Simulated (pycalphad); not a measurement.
Source of the numbers: pycalphad with the COST 507 light-alloy database (1999); pressure 1 atm. The data set is of 1999 and partly superseded. Amounts are mole fractions of atoms.

### Question
Give the equilibrium state of Sn-39.1Al (at.%) at 302 °C.

### Answer
```
T = 575.00 K, P = 101325 Pa, N = 1 mol of atoms
G = -27747 J/mol, H = 12711 J/mol, S = 70.36 J/(mol K)  (SER reference)
chemical potentials (J/mol): Sn -33464, Al -18841
phase             fraction      x(Sn)      x(Al)
LIQUID              0.6381     0.9543     0.0457
FCC_A1              0.3619   0.000144     0.9999
```

### Question
Give the equilibrium state of Sn-39.1Al (at.%) at 77 °C.

### Answer
BCT_A5, fraction 0.609, with 0.08 Al at.%; FCC_A1, fraction 0.391, with >99.99 Al at.%.

FCC_A1 is fcc; BCT_A5 is bct (Sn).
